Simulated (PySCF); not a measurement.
hydroxy(silylmethyl)silane (CH₈OSi₂), SMILES O[SiH2]C[SiH3].

Geometry: r2SCAN-D4/def2-SVP. Other conformers were not sampled.

These are SMD-M06-2X/6-31G* (PySCF) values and carry that method's errors.

Solvation free energies are E(SMD) − E(gas) at the gas-phase geometry, for 1 M in both phases. In vacuum the dipole moment is 1.88 D.

**Question.** Estimate the solvation free energies in water, acetone, dimethylsulfoxide. (An estimate is asked for; the answer gives what the named calculation found.)

**Answer.** 
| solvent | ΔG(solv) (kcal/mol) | its non-electrostatic (CDS) part | dipole (D) |
|---|---|---|---|
| water | -3.1 | 3.9 | 2.49 |
| acetone | -4.5 | -0.8 | 2.34 |
| dimethylsulfoxide | -3.3 | 0.3 | 2.35 |
